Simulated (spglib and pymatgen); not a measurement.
## Ca3Cu2(ClO2)2: a form to analyse

The cell below is in an arbitrary setting: basis, origin, orientation and order of atoms are not standard.

```xyz
11
Lattice="3.8775 0.0000 -21.6760 1.9387 1.9387 10.8380 3.8775 0.0000 0.0000" Properties=species:S:1:pos:R:3 pbc="T T T"
Ca     6.3740     1.1878   -14.2175
Ca     2.4965     1.1878     4.2704
Ca     6.3740     1.1878   -11.0294
Cl     2.4965     1.1878     0.9878
Cl     6.3740     1.1878    -7.7468
Cu     6.3740     1.1878    -4.9157
Cu     6.3740     1.1878    -1.8433
O      4.4352     1.1878    -5.0037
O      4.4352     1.1878     5.8343
O      8.3127     1.1878   -12.5933
O      4.4352     1.1878    -1.7553
```

Task: What is the symmetry of this crystal? Give space group, standard cell and sites.

Result: Tetragonal, point group 4/mmm, Pearson symbol tI22; the primitive cell holds 11 atoms. Sites, in one of the equivalent choices of origin:

Space group I4/mmm (No. 139); a = 3.877 Å, b = 3.877 Å, c = 21.676 Å, α = 90.00°, β = 90.00°, γ = 90.00°

```csv
atom,site,symmetry,x,y,z
Ca,2a,4/mmm,0.0000,0.0000,0.0000
Ca,4e,4mm,0.0000,0.0000,0.1471
Cu,4e,4mm,0.0000,0.0000,0.4291
Cl,4e,4mm,0.0000,0.0000,0.2985
O,8g,2mm.,0.0000,0.5000,0.0749
```

Coordinates from mp-23095 of the Materials Project (computed, not measured). By spglib and pymatgen, symprec 0.01 Å.
